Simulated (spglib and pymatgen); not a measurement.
RbFe(SO4)2 structure problem

```yaml
crystal:
  lattice:
    - [4.91595, 0.00000, 0.00000]
    - [-2.45798, 4.25734, 0.00000]
    - [0.00000, 0.00000, 8.59032]
  atoms:
    - { symbol: Rb, position: [0.00000, 0.00000, 0.50000] }
    - { symbol: Fe, position: [0.00000, 0.00000, 0.00000] }
    - { symbol: S, position: [0.33333, 0.66667, 0.20426] }
    - { symbol: S, position: [0.66667, 0.33333, 0.79574] }
    - { symbol: O, position: [0.08982, 0.34997, 0.14741] }
    - { symbol: O, position: [0.65003, 0.73985, 0.14741] }
    - { symbol: O, position: [0.26015, 0.91018, 0.14741] }
    - { symbol: O, position: [0.34997, 0.08982, 0.85259] }
    - { symbol: O, position: [0.73985, 0.65003, 0.85259] }
    - { symbol: O, position: [0.91018, 0.26015, 0.85259] }
    - { symbol: O, position: [0.33333, 0.66667, 0.37511] }
    - { symbol: O, position: [0.66667, 0.33333, 0.62489] }
```

### Question
Give it as an XYZ file.

### Answer

```xyz
12
Lattice="4.9160 0.0000 0.0000 -2.4580 4.2573 0.0000 0.0000 0.0000 8.5903" Properties=species:S:1:pos:R:3 pbc="T T T"
Rb     0.0000     0.0000     4.2952
Fe     0.0000     0.0000     0.0000
S      0.0000     2.8382     1.7547
S      2.4580     1.4191     6.8357
O     -0.4187     1.4899     1.2663
O      1.3770     3.1498     1.2663
O     -0.9583     3.8749     1.2663
O      1.4997     0.3824     7.3240
O      2.0393     2.7674     7.3240
O      3.8350     1.1075     7.3240
O      0.0000     2.8382     3.2223
O      2.4580     1.4191     5.3680
```

Structure: Materials Project mp-1209220, relaxed with DFT. By spglib and pymatgen, symprec 0.01 Å.
